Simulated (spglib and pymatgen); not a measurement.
```
NaHoCl4
1.0
    6.58080     0.00000     0.00000
    1.30110     6.55173     0.00000
    0.24350     0.04234     6.93498
Na Ho Cl
2 2 8
Cartesian
  1.90819   1.30776   3.70758
  6.21722   5.28631   3.22740
  5.59844   1.96899   0.37567
  2.52696   4.62507   6.55931
  4.37369   1.37365   2.54521
  3.75171   5.22042   4.38977
  0.69892   0.02071   1.42888
  7.42649   6.57335   5.50609
  1.02447   3.30034   1.69116
  7.10093   3.29372   5.24381
  4.64758   4.50978   0.83102
  3.47783   2.08429   6.10396
```

Q: Compute the reciprocal basis b1, b2, b3 (a_i·b_j = 2π δ_ij).

A: rows in 1/Å:
```
 0.9548  -0.1896  -0.0324
 0.0000   0.9590  -0.0059
 0.0000   0.0000   0.9060
```

Zone volume 0.8296 Å⁻³.

Q: Reduce the Γ-centred 4×4×4 Monkhorst–Pack mesh by symmetry and time reversal: how many points are left?

A: 36 of 64.

The structure is the DFT-relaxed one (GGA, GGA+U or r2SCAN) of Materials Project entry mp-1209968. Analysis: spglib and pymatgen, 0.01 Å.
